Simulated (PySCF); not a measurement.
Gas-phase reaction: 3 Ag2 + 3 Cl2 → 2 Ag3Cl3

Computed with PySCF (xtb for GFN2) and rigid-rotor harmonic-oscillator thermochemistry at 1 bar. † marks an energy on the PBE0/def2-TZVP geometry and frequencies; other levels use their own. CCSD(T) freezes the core. All species are closed-shell singlets. B3LYP is the form with VWN-RPA correlation. Ag: scalar-relativistic def2 core potential, no spin-orbit coupling. CCSD(T) isn't extrapolated to the basis-set limit. The harmonic model lacks anharmonicity and excited electronic states, which grow with temperature; levels with a mode under 35 cm⁻¹ are left out. Soft modes under 120 cm⁻¹ make the harmonic entropy rough for Ag3Cl3.

ΔH° and ΔS° at 298 K: B3LYP/def2-TZVP† -1293 kJ, -540 J/K; CCSD(T)/def2-SVP† -1663 kJ, -540 J/K; GFN2-xTB -966 kJ, -527 J/K; HF/def2-TZVP† -1428 kJ, -540 J/K; PBE0/def2-SVP† -1556 kJ, -540 J/K.

Question: With the heat capacities included, give log10 K (1 bar) at 800, 1400, 1800, 2000, 2500 K from B3LYP/def2-TZVP†, CCSD(T)/def2-SVP†, GFN2-xTB, HF/def2-TZVP†, PBE0/def2-SVP†.

Answer: 
```json
[
 {"T (K)": "800", "B3LYP/def2-TZVP†": "57.0", "CCSD(T)/def2-SVP†": "81.2", "GFN2-xTB": "36.3", "HF/def2-TZVP†": "65.9", "PBE0/def2-SVP†": "74.2"},
 {"T (K)": "1400", "B3LYP/def2-TZVP†": "21.7", "CCSD(T)/def2-SVP†": "35.5", "GFN2-xTB": "10.2", "HF/def2-TZVP†": "26.8", "PBE0/def2-SVP†": "31.5"},
 {"T (K)": "1800", "B3LYP/def2-TZVP†": "11.5", "CCSD(T)/def2-SVP†": "22.2", "GFN2-xTB": "2.6", "HF/def2-TZVP†": "15.4", "PBE0/def2-SVP†": "19.1"},
 {"T (K)": "2000", "B3LYP/def2-TZVP†": "7.9", "CCSD(T)/def2-SVP†": "17.6", "GFN2-xTB": "0.0", "HF/def2-TZVP†": "11.4", "PBE0/def2-SVP†": "14.8"},
 {"T (K)": "2500", "B3LYP/def2-TZVP†": "1.6", "CCSD(T)/def2-SVP†": "9.3", "GFN2-xTB": "-4.6", "HF/def2-TZVP†": "4.4", "PBE0/def2-SVP†": "7.1"}
]
```
